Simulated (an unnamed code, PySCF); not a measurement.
This singlet lies 1.97 eV below the relaxed triplet at the level frozen-core CCSD(T)/cc-pVTZ // B3LYP-D3(BJ)/def2-TZVP (unnamed code).

B3LYP has the VWN-RPA correlation part, as in Gaussian. 

# CH4GeO, SMILES `[CH3][Ge][OH]` (lower singlet; C–Ge–O–H torsion 0°) (charge 0, multiplicity 1)

These are B3LYP-D3(BJ)/def2-TZVP (PySCF) values and carry that method's errors.

```json
{
  "HOMO": "-6.47 eV",
  "dipole_moment": "1.84 D",
  "HOMO–LUMO gap": "4.31 eV",
  "LUMO": "-2.16 eV",
  "total_energy": "-2192.8602 Ha",
  "cost": "roughly 25 core-seconds"
}
```

```xyz
7

C     -0.8801     0.0346    -0.3073
Ge     0.5521    -1.3690    -0.0588
O      1.9799    -0.2677    -0.1410
H     -1.8839    -0.3924    -0.2891
H     -0.8061     0.7849     0.4863
H     -0.7359     0.5438    -1.2656
H      1.7741     0.6657    -0.2725
```
Charge 0, spin multiplicity 1.
